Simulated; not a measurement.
**V2NCl2 MXene monolayer in a perpendicular field**

What dipole does a perpendicular field induce in the V2NCl2 MXene monolayer? A positive field points along +c.

Calculated with an electronic-structure code; plane-wave DFT, PBE-D3(BJ), built-in PAW (set soft_1); PAW set soft_1.

Most raw output is cut from this account.

## Step 1: The starting structure

The cell holds 5 atoms: 2 Cl, 2 V and 1 N. Cell: a = 2.941 Å, b = 2.941 Å, c = 42.405 Å, α = 90.0°, β = 90.0°, γ = 120.0°. Vacuum lies along c.

## Step 2: Relaxation

The starting cell is a guess, so the in-plane lattice and the atoms are relaxed first, with the slab cut off from its images along the normal.

The input, input.yaml:

```yaml
crystal:
  lattice:
    - [2.940652, 0.0, 0.0]
    - [-1.470326, 2.5466793357, 0.0]
    - [0.0, 0.0, 42.4047636292]
  atoms:
    - { symbol: Cl, position: [0.3333333333, 0.6666666667, 0.4327344013] }
    - { symbol: V, position: [0.6666666667, 0.3333333333, 0.4726374389], spin: 2.0 }
    - { symbol: "N", position: [0.0, 0.0, 0.5] }
    - { symbol: V, position: [0.3333333333, 0.6666666667, 0.5273625611], spin: 2.0 }
    - { symbol: Cl, position: [0.6666666667, 0.3333333333, 0.5672655987] }
  periodic: [true, true, false]
magnetization:
  spin_polarized: true
kpoints:
  mp_grid: { grid: [12, 12, 1] }
hamiltonian:
  xc: pbe
  dispersion: d3bj
  pseudopotentials: { kind: paw, paw: { folder: soft_1 } }
scf:
  occupations: { method: fermi_dirac, width: 0.05 }
  convergence: { dr2_threshold: 1.0e-09 }
relax:
  f_tol: 0.004
  max_steps: 90
  cell: {}
output:
  write_potential: true
  write_density: true
  volumetric_format: npy
```

On the command line:

```
$ dft run input.yaml --threads 2 --pin off --max-ram 3072MiB --backend cpu --events-out ev --progress --plain --runs-dir out
```

The job ended after 2.1 min (2 threads of Arm Neoverse V2, shared host; peak memory 0.82 GiB).

The steps of the relaxation:

```csv
step,energy less that of the first step (eV),largest force component (eV/Å),volume (Å³)
1,0.0000,1.2089,317.56
2,-0.5600,2.6714,344.43
3,-1.0257,0.6547,367.96
4,-1.0449,0.0370,370.61
5,-1.0455,0.0187,369.51
6,-1.0455,0.0018,369.51
7*,-1.0766,0.0057,369.51
8,-1.0768,0.0009,370.95
9*,-1.0772,0.0011,370.95
```

Relaxation steps marked * repeat the geometry before them on a plane-wave basis chosen anew for their cell, so energy and pressure can jump there.

Forces are held to the 12 operations that the run works with; a distortion that breaks them can't arise in this run.

| cell as run | before | after | change |
| --- | --- | --- | --- |
| a (Å) | 2.941 | 3.178 | +8.1 % |
| b (Å) | 2.941 | 3.178 | +8.1 % |

The atoms that moved most (Å, along periodic axes as changes of fractional coordinates times the final cell, across vacuum about the mean position):

```csv
atom,dx,dy,dz,length
Cl1,0.000,0.000,0.299,0.299
Cl5,0.000,0.000,-0.299,0.299
V2,0.000,0.000,0.279,0.279
V4,0.000,0.000,-0.279,0.279
```

The relaxed structure:

```xyz
5
Lattice="3.1782 0.0000 0.0000 -1.5891 2.7524 0.0000 0.0000 0.0000 42.4048" Properties=species:S:1:pos:R:3
Cl    0.0000    1.8349   18.6487
V     1.5891    0.9175   20.3211
N     0.0000    0.0000   21.2024
V     0.0000    1.8349   22.0837
Cl    1.5891    0.9175   23.7560
```

Numbers from this step:

| Item | Value |
| --- | --- |
| energy at zero smearing | -8374.7822 eV |
| total moment | -0.7600 μB |
| site moments | -0.004607, -0.2919, 0.004177, -0.2919, -0.004607 μB |

Site moment by atom:

```
atom  site moment (μB)
 Cl1            -0.005
  V2            -0.292
  N3             0.004
  V4            -0.292
 Cl5            -0.005
```

The lattice constant a goes from 2.941 to 3.178 Å.

## Step 3: Single point, field 0

A sawtooth potential applies the field, turning back in the middle of the vacuum. With the dipole correction the typed value is the field outside the slab. The induced dipole is small, so the SCF threshold is tight.

The cell differs from the one that the last finished run ended in (c 42.405 → 23.107 Å).

The input, input.yaml:

```yaml
crystal:
  lattice:
    - [3.1782164152, 0.0, 0.0]
    - [-1.5891082076, 2.7524161543, 0.0]
    - [0.0, 0.0, 23.1073261733]
  atoms:
    - { symbol: Cl, position: [0.3333333333, 0.6666666667, 0.3894868637] }
    - { symbol: V, position: [0.6666666667, 0.3333333333, 0.46186102], spin: -0.29 }
    - { symbol: "N", position: [0.0, 0.0, 0.5] }
    - { symbol: V, position: [0.3333333333, 0.6666666667, 0.53813898], spin: -0.29 }
    - { symbol: Cl, position: [0.6666666667, 0.3333333333, 0.6105131363] }
magnetization:
  spin_polarized: true
kpoints:
  mp_grid: { grid: [18, 18, 1] }
  band_path:
    path: [[0, 0, 0], [0.5, 0, 0], [0.33333333, 0.33333333, 0], [0, 0, 0]]
    npoints: 16
hamiltonian:
  xc: pbe
  dispersion: d3bj
  pseudopotentials: { kind: paw, paw: { folder: soft_1 } }
scf:
  occupations: { method: fermi_dirac, width: 0.02585 }
  convergence: { dr2_threshold: 1.0e-10 }
efield:
  axis: 3
  dipole_correction: true
  ramp_position: 0.97
  ramp_width: 0.06
  amplitude: 0
output:
  dos: { projected: true, e_range: [-6, 5] }
  write_potential: true
  write_density: true
  volumetric_format: npy
  elf: true
```

Run time: 66 s. Hardware: 2 threads; peak memory 0.73 GiB; 2.2 min of CPU time.

Numbers from this step:

| Item | Value |
| --- | --- |
| energy at zero smearing | -8374.7827 eV |
| total moment | -0.8471 μB |
| site moments | -0.005177, -0.3249, 0.004411, -0.3249, -0.005177 μB |
| work function, upper face | 4.500 eV |
| dipole along the normal | 3.38e-6 e·Å |

Running mean over a fixed 2.7 Å (it still follows the layers) of the planar mean; the ramp of the sawtooth is left out. The electron's electrostatic potential energy less the Fermi level by z:

z (Å), electron's electrostatic potential energy less the Fermi level (eV) and a bar from the least value:
```
      3.5        4.5 ##############################
      4.0        4.5 ##############################
      4.5        4.5 ##############################
      5.0        4.5 ##############################
      5.5        4.5 ##############################
      6.0        4.5 ##############################
      6.5        4.4 ##############################
      7.0        3.8 #############################
      7.5        2.0 ##########################
      8.0       -0.4 #####################
      8.5       -2.2 ##################
      9.0       -4.4 ##############
      9.5       -7.3 #########
     10.0       -9.4 ######
     10.5      -10.3 ####
     11.0      -11.3 ##
     11.5      -12.5 
     12.0      -11.7 #
     12.5      -10.5 ####
     13.0       -9.6 #####
     13.5       -7.8 ########
     14.0       -5.0 #############
     14.5       -2.6 ##################
     15.0       -0.8 #####################
     15.5        1.5 #########################
     16.0        3.5 ############################
     16.5        4.3 ##############################
     17.0        4.5 ##############################
     17.5        4.5 ##############################
     18.0        4.5 ##############################
     18.5        4.5 ##############################
     19.0        4.5 ##############################
     19.5        4.5 ##############################
     20.0        4.5 ##############################
```

The density of states has structure finer than the step of the table below, so its rows give means over 0.2 eV, whole bins alone (the curve runs from -6 to 0.95 eV). Peaks (eV: height): total -5.92: 6.42, -5.83: 10.1, -5.56: 6.01, -4.68: 12.1, -4.10: 6.73, -0.07: 5.60, 0.67: 12.5; up -5.83: 7.61, -5.56: 3.90, -4.65: 7.17, -4.07: 3.30, -1.75: 2.22, 0.40: 3.76, 0.59: 2.33; down -5.92: 3.84, -4.68: 6.82, -4.10: 3.50, -0.07: 5.15, 0.26: 3.85, 0.51: 4.74, 0.67: 11.1.

Density of states against energy, zero at the Fermi level; means over each step; values in states/eV a cell:

```
energy (eV)  total       up   down
       -5.8   4.56     2.71   1.86
       -5.6   4.46     2.35   2.10
       -5.4   3.22     1.81   1.41
       -5.2   2.91     1.39   1.51
       -5.0   4.23     1.96   2.27
       -4.8   6.07     2.85   3.22
       -4.6   6.41     3.55   2.86
       -4.4   5.07     2.48   2.60
       -4.2   5.31     2.59   2.72
       -4.0   4.82     2.56   2.26
       -3.8   2.87     1.52   1.34
       -3.6   2.09     1.08   1.01
       -3.4   1.75    0.900  0.847
       -3.2  0.886    0.488  0.398
       -3.0  0.480    0.250  0.230
       -2.8  0.438    0.173  0.265
       -2.6  0.716  0.00656  0.709
       -2.4   1.10    0.267  0.832
       -2.2   1.88    0.773   1.11
       -2.0   2.26    0.936   1.32
       -1.8   2.09     1.41  0.683
       -1.6   1.55     1.02  0.533
       -1.4   1.22    0.569  0.646
       -1.2   1.64    0.630   1.01
       -1.0   1.94    0.839   1.10
       -0.8   2.06     1.16  0.894
       -0.6   1.78    0.920  0.860
       -0.4   1.50    0.768  0.734
       -0.2   3.27    0.782   2.48
        0.0   2.31    0.374   1.94
        0.2   2.18     1.34  0.840
        0.4   4.88     2.64   2.24
        0.6   5.74     1.37   4.37
        0.8   3.42     1.18   2.24
```

Projected DOS per atom over height of the atomic layer and energy from the Fermi level. Layers: Cl V N V Cl from below.

Values in states/eV, 22 rows by 5 columns, each cell a mean:
```
0.20 2.12 0.06 2.12 0.20
0.18 2.11 0.15 2.11 0.18
0.07 0.73 0.07 0.73 0.07
0.10 1.41 0.09 1.41 0.10
0.06 0.73 0.03 0.73 0.06
0.11 0.88 0.02 0.88 0.11
0.10 0.80 0.02 0.80 0.10
0.06 0.55 0.02 0.55 0.06
0.12 0.90 0.04 0.90 0.12
0.14 0.91 0.05 0.91 0.14
0.06 0.51 0.02 0.51 0.06
0.09 0.20 0.01 0.20 0.09
0.20 0.03 0.03 0.03 0.20
0.58 0.11 0.04 0.11 0.58
0.90 0.17 0.07 0.17 0.90
1.69 0.32 0.30 0.32 1.69
1.66 0.42 1.00 0.42 1.66
1.98 0.45 1.31 0.45 1.98
1.61 0.36 0.80 0.36 1.61
1.11 0.19 0.22 0.19 1.11
1.47 0.32 0.57 0.32 1.47
0.85 0.60 1.84 0.60 0.85
```
Columns: height of the atomic layer (Å) from 9 to 14.1 (not evenly spaced); rows upwards: energy from the Fermi level (eV) from -5.96 to 0.88.

Projected DOS per atom, spin up over height of the atomic layer and energy from the Fermi level. Layers: Cl V N V Cl from below.

Ten even steps from '_' (0.00 states/eV) to '@' (1.00 states/eV), each cell a mean:
```
__++__++__
__@@__@@__
__==__==__
__--__--__
__--__--__
__==__==__
__--__--__
__::__::__
__**__**__
__--__--__
__..__..__
__________
..______..
--______--
==______==
%%......%%
##..++..##
@@::**::@@
##..--..##
++__..__++
##..--..##
==--@@--==
```
Columns: height of the atomic layer (Å) from 9 to 14.1 (not evenly spaced); rows upwards: energy from the Fermi level (eV) from -5.96 to 0.88.

Projected DOS per atom, spin down over height of the atomic layer and energy from the Fermi level. Layers: Cl V N V Cl from below.

Ten even steps from '0' (0.01 states/eV) to '9' (1.53 states/eV), each cell a mean:
```
09090
07070
02020
07070
02020
02020
03030
01010
01010
03030
02020
01010
00000
10001
20002
50005
51215
61416
51215
30003
40104
21512
```
Columns: height of the atomic layer (Å) from 9 to 14.1 (not evenly spaced); rows upwards: energy from the Fermi level (eV) from -5.96 to 0.88.

Deep bands are left out, so band numbers here count from the lowest band kept and differ from the log's. Electronic bands along the path, in eV, zero at the Fermi level; # counts the bands kept:

```
  point  up #10  up #11  up #12  up #13  down #11  down #12  down #13  down #14
      Γ   -1.67   -1.67    0.71    0.93     -1.93      0.00      0.49      0.80
halfway   -2.03   -0.82    0.16    0.67     -1.08     -0.27      0.31      0.75
      M   -2.40   -0.06    0.55    0.92     -0.37     -0.06      0.46      0.63
halfway   -1.74   -0.33    0.07    1.13     -0.63     -0.42      0.60      0.71
      K   -0.76   -0.67   -0.67    1.29     -1.12     -1.00      0.75      0.75
halfway   -1.74   -1.07    0.47    0.69     -1.35      0.01      0.35      0.62
      Γ   -1.67   -1.67    0.71    0.93     -1.93      0.00      0.49      0.80
```

Spin density in the ca plane at fractional y = 0.333, with atoms of V and Cl within 0.2 Å of it.

Values in e/Å³, 5 rows by 16 columns, each cell a mean:
```
 0.00  0.00  0.00  0.00  0.00  0.00 -0.01 -0.07 -0.03 -0.01  0.00  0.00  0.00  0.00  0.00  0.00
 0.00  0.00  0.00  0.00  0.00  0.00 -0.02 -0.31 -0.18 -0.01  0.00  0.00  0.00  0.00  0.00  0.00
 0.00  0.00  0.00  0.00  0.00  0.00 -0.01 -0.08 -0.04 -0.01  0.00  0.00  0.00  0.00  0.00  0.00
 0.00  0.00  0.00  0.00  0.00  0.00  0.00 -0.01  0.00 -0.02  0.00  0.00  0.00  0.00  0.00  0.00
 0.00  0.00  0.00  0.00  0.00  0.00  0.00  0.00  0.00 -0.02  0.00  0.00  0.00  0.00  0.00  0.00
```
Columns run along c (16.0 Å, from fractional 0.13 to 0.83 of the cell), rows up along a (3.2 Å). Atoms in or near the plane, at fractional coordinates: V at (0.46, 0.67), Cl at (0.61, 0.67).

Electrostatic potential energy in the ca plane at fractional y = 0.333, with atoms of V and Cl within 0.2 Å of it. With pseudopotentials it is smooth inside the atoms' cores, unlike the true potential.

Values in eV, 5 rows by 16 columns, each cell a mean:
```
  6   6   6   6   6   6   5   1 -21 -21  -1  -5 -25   0   6   6
  6   6   6   6   6   6   5   1 -33 -33   0 -12 -40  -7   5   6
  6   6   6   6   6   6   5   1 -21 -22  -1  -5 -25   0   6   6
  6   6   6   6   6   6   3  -3  -1  -2  -8  -3   2   5   6   6
  6   6   6   6   6   6   3  -3  -1  -2  -8  -3   2   5   6   6
```
Columns run along c (16.0 Å, from fractional 0.08 to 0.77 of the cell; values clipped at the 3rd and 97th percentile), rows up along a (3.2 Å). Atoms in or near the plane, at fractional coordinates: V at (0.46, 0.67), Cl at (0.61, 0.67).

ELF of down spins in the ca plane at fractional y = 0.333, with atoms of V and Cl within 0.2 Å of it. It is the smooth field of the valence electrons, not physical close to the nuclei.

Values, 5 rows by 16 columns, each cell a mean:
```
0.00 0.00 0.00 0.00 0.03 0.23 0.27 0.38 0.28 0.17 0.65 0.83 0.60 0.07 0.00 0.00
0.00 0.00 0.00 0.00 0.00 0.03 0.13 0.66 0.48 0.21 0.68 0.58 0.73 0.12 0.00 0.00
0.00 0.00 0.00 0.00 0.04 0.24 0.28 0.39 0.29 0.17 0.64 0.82 0.60 0.07 0.00 0.00
0.00 0.00 0.00 0.01 0.17 0.66 0.67 0.17 0.38 0.19 0.23 0.39 0.15 0.01 0.00 0.00
0.00 0.00 0.00 0.01 0.17 0.68 0.69 0.17 0.40 0.19 0.21 0.37 0.13 0.01 0.00 0.00
```
Columns run along c (16.0 Å, from fractional 0.13 to 0.83 of the cell), rows up along a (3.2 Å). Atoms in or near the plane, at fractional coordinates: V at (0.46, 0.67), Cl at (0.61, 0.67).

The work function of the upper face is 4.50 eV.

## Step 4: Single point, field 0.1 V/Å

Edit input.yaml of step 3 so:

```diff
@@ -28,7 +28,6 @@
   dipole_correction: true
-  ramp_position: 0.97
-  ramp_width: 0.06
-  amplitude: 0
+  ramp_position: 0.9446
+  ramp_width: 0.1108
+  amplitude: 0.1
 output:
-  dos: { projected: true, e_range: [-6, 5] }
   write_potential: true
@@ -36,2 +35 @@
   volumetric_format: npy
-  elf: true
```

It took 54 s on 2 threads; peak memory 0.73 GiB; 1.8 min of CPU time.

The dipole is 0.0343 e·Å.

## Step 5: Single point, field -0.1 V/Å

Edit input.yaml of step 4 so:

```diff
@@ -30,3 +30,3 @@
   ramp_width: 0.1108
-  amplitude: 0.1
+  amplitude: -0.1
 output:
```

It took 55 s on 2 threads; peak memory 0.73 GiB.

The dipole is -0.0343 e·Å.

## Step 6: Response, atoms held

This step: plane-wave DFT, PBE-D3(BJ), built-in PAW (set soft_1); response to a field along the normal, atoms held; PAW set soft_1.

The dipoles give the slope, and the difference of two potentials shows where the field is screened.

Numbers from this step:

* equivalent conductor thickness p/(ε₀AE): 7.097 Å
* distance between the outer atoms: 5.107 Å

The dipole of the cell by applied field:

```
applied field (V/Å)  dipole of the cell (e·Å)
            -0.1000                   -0.0343
             0.0000                    3.4e-6
             0.1000                    0.0343
```

The total moment by applied field:

| applied field (V/Å) | total moment (μB) |
| --- | --- |
| -0.1000 | -0.836 |
| 0.0000 | -0.847 |
| 0.1000 | -0.836 |

Local field over the applied field, running mean. From the potentials at -0.1 and 0.1 V/Å; running mean over 2.5 Å. Local field over applied field against z:

```
z (Å)  local field over applied field
  4.5                           1.000
  5.0                           0.998
  5.5                           0.995
  6.0                           0.983
  6.5                           0.948
  7.0                           0.863
  7.5                           0.720
  8.0                           0.541
  8.5                           0.354
  9.0                           0.185
  9.5                          0.0839
 10.0                         0.00425
 10.5                         -0.0479
 11.0                         -0.0743
 11.5                         -0.0633
 12.0                         -0.0791
 12.5                         -0.0544
 13.0                        -0.00739
 13.5                          0.0629
 14.0                           0.157
 14.5                           0.315
 15.0                           0.500
 15.5                           0.683
 16.0                           0.837
 16.5                           0.935
 17.0                           0.978
 17.5                           0.993
 18.0                           0.998
 18.5                           0.999
 19.0                           1.000
```

The induced electron density oscillates, so the rows of the table below give means over windows of 0.72 Å about each position, cut where the curve ends. Its maxima inside the range that stand out by 2 % of the span (Å: e/Å³ per V/Å): 8.09: 0.00376, 9.97: 0.00139, 10.69: 0.00822, 11.41: 0.00287, 12.13: 0.00307, 12.85: 0.00494, 13.43: -1.3e-4. Its minima: 9.68: 1.3e-4, 10.25: -0.00494, 10.98: -0.00307, 11.70: -0.00287, 12.42: -0.00822, 13.14: -0.00139, 15.02: -0.00376.

Electrons, planar mean, per unit field. Induced electron density against z; means over each step:

| z (Å) | induced electron density (e/Å³ per V/Å) |
| --- | --- |
| 4.40 | 1.4e-6 |
| 5.12 | 9.0e-6 |
| 5.84 | 5.5e-5 |
| 6.56 | 3.0e-4 |
| 7.28 | 0.00135 |
| 8.00 | 0.00334 |
| 8.72 | 0.00216 |
| 9.44 | 5.4e-4 |
| 10.16 | -0.00120 |
| 10.88 | 0.00192 |
| 11.60 | -7.3e-5 |
| 12.32 | -0.00182 |
| 13.04 | 0.00113 |
| 13.76 | -7.1e-4 |
| 14.48 | -0.00244 |
| 15.20 | -0.00316 |
| 15.92 | -0.00112 |
| 16.64 | -2.4e-4 |
| 17.36 | -4.3e-5 |
| 18.08 | -7.0e-6 |
| 18.80 | -1.2e-6 |

By hand: between -0.1 and 0.1 V/Å the dipole changes by 0.06862 e·Å, a slope of 0.3431 e·Å²/V. A perfect conductor of thickness t has p = ε₀AEt, so t = 180.95 × 0.3431 / 8.748 = 7.10 Å (e/ε₀ = 180.95 V·Å, A in Å²).

The induced dipole is that of a conductor 7.10 Å thick.

## Step 7: Outcome

| Property | Result |
| --- | --- |
| gap without field | none |
| work function, upper face | 4.50 eV |
| equivalent conductor thickness, atoms held | 7.10 Å |

What this shows: The induced dipole equals that of a perfect conductor 7.10 Å thick, while the outer atoms lie 5.11 Å apart. There is no gap over 0.03 eV, with or without the field. For an open d or f shell that can be the fault of a semilocal functional without a Hubbard term. The magnetic order is the one reached from the typed start; other orders were not compared. The MXene's terminations sit over the metal atoms of its far layer; the site over carbon or nitrogen, which some compounds prefer, was not run.

[Logs are printed without paths, hosts, clocks, repeated set-up lines and the standing remarks that a program may print on its own settings, such as how far it seeks lower states.]

[Hosts, paths, dates, database ids (printed as entryN), source tags and the programs' standing remarks are cut or masked in the printed files.]

[Maps of the electrostatic potential energy from the program leave out the sawtooth potential of an applied field or a dipole correction, so their vacuum need not be flat; planar profiles and work functions include it.]

[The density of states shown here was stored with 400 of the rows of the run's finer table, so its peaks can read low, often by over a quarter, or be missed, and its means over a window can be off by a tenth or more.]
